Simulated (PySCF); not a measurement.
Ligand exchange on a metal centre used in film growth or etching (W F-CH3). Isolated molecules, 0 K electronic values unless said otherwise. One relaxed conformer stands for each flexible species; it need not be the lowest.

The dipole moment from two functionals at the same geometries (r2SCAN-D4/def2-SVP), both in PySCF: PBE-D3(BJ)/def2-TZVP and TPSSh-D3(BJ)/def2-TZVP. 

```csv
species,PBE-D3(BJ)/def2-TZVP (D),TPSSh-D3(BJ)/def2-TZVP (D)
0 of 6 F replaced by CH3,0.00,0.00
3 of 6 F replaced by CH3 ([W(F)3(CH3)3]),2.18,2.31
5 of 6 F replaced by CH3,1.16,1.18
6 of 6 F replaced by CH3,1.60,1.54
```

Over these rows, drawn at random from the members with no instability flagged (it was tested for open shells, ions and some series alone), PBE minus TPSSh-D3(BJ): mean -0.02 D, from -0.13 D to +0.06 D.
